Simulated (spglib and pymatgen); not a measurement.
## SmInAu in P-62m

Space group P-62m (No. 189); a = b = 7.756 Å, c = 4.098 Å, α = β = 90.00°, γ = 120.00°

| atom | site | symmetry | x | y | z |
|---|---|---|---|---|---|
| Sm | 3g | m2m | 0.4084 | 0.4084 | 0.5000 |
| In | 3f | m2m | 0.0000 | 0.2547 | 0.0000 |
| Au | 1b | -62m | 0.0000 | 0.0000 | 0.5000 |
| Au | 2c | -6.. | 0.3333 | 0.6667 | 0.0000 |

Q: Generate every atomic position in the conventional cell.

A: 9 atoms, in fractional coordinates:

```
atom       x       y       z
----  ------  ------  ------
Sm    0.0000  0.5916  0.5000
Sm    0.4084  0.4084  0.5000
Sm    0.5916  0.0000  0.5000
In    0.0000  0.2547  0.0000
In    0.2547  0.0000  0.0000
In    0.7453  0.7453  0.0000
Au    0.0000  0.0000  0.5000
Au    0.3333  0.6667  0.0000
Au    0.6667  0.3333  0.0000
```

Coordinates from mp-621351 of the Materials Project (computed, not measured). Analysis: spglib and pymatgen, 0.01 Å.
